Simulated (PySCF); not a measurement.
Gas-phase reaction: HgI2 + Cl2 = HgCl2 + I2

Computed with PySCF and rigid-rotor harmonic-oscillator thermochemistry at 1 bar. † marks an energy on the PBE0/def2-TZVP geometry and frequencies; other levels use their own. MP2 and CCSD(T) freeze the core. All species are closed-shell singlets. B3LYP is the form with VWN-RPA correlation. Hg, I: scalar-relativistic def2 core potential, no spin-orbit coupling. MP2 isn't extrapolated to the basis-set limit; its ΔH°(298 K) is -60.9 kJ in def2-SVP and -61.8 kJ in def2-TZVPP. CCSD(T) isn't extrapolated to the basis-set limit; its ΔH°(298 K) is -64.4 kJ in def2-SVP and -67.2 kJ in def2-TZVPP. The harmonic model lacks anharmonicity and excited electronic states, which grow with temperature; levels with a mode under 35 cm⁻¹ are left out. Soft modes under 120 cm⁻¹ make the harmonic entropy rough for HgI2, HgCl2.

```csv
level,"ΔE electronic, kJ","ΔH°(298 K), kJ","ΔS°(298 K), J/K","ΔG°(1400 K), kJ"
B3LYP/def2-TZVP†,-70,-70,-3,-66
BLYP/def2-TZVP†,-69,-70,-3,-66
CCSD(T)/def2-SVP†,-64,-64,-3,-61
HF/def2-TZVP†,-73,-73,-3,-69
MP2/def2-SVP†,-61,-61,-3,-57
PBE/def2-SVP,-78,-78,-3,-74
```
ΔH° is lowest at PBE/def2-SVP and highest at MP2/def2-SVP†. No reference value is set beside these.
